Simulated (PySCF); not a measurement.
Computed IR spectrum (relative IR intensity) of a molecule C3H5FOSi. Geometry optimised at ωB97X-D3(BJ)/def2-SVP. The values are those of a single conformer. Calculation: PySCF with ωB97X-D3(BJ)/def2-SVP. Frequencies are harmonic and unscaled.

Lines under 2 % of the strongest are left out, and lines within 2 cm⁻¹ are merged.

ν (cm⁻¹): 115 (vw), 160 (vw), 174 (vw), 344 (s), 378 (w), 406 (m), 613 (m), 713 (w), 768 (m), 774 (w), 792 (w), 842 (w), 875 (s), 920 (vs), 1094 (m), 1155 (m), 1388 (w), 1460 (vw), 2195 (m), 2316 (s), 3044 (w), 3138 (vw), 3467 (m), 3858 (m) (against the strongest line: vs over 80 %, s over 45 %, m over 15 %, w over 4 %, vw less)

Question: Which structure fits?
A) O=C1C[SiH2][C@@H]1F
B) FC1=CO[SiH2]C1
C) C#C[Si@H](F)CO
D) C=C=C[Si@H](O)F

Answer: C, C#C[Si@H](F)CO
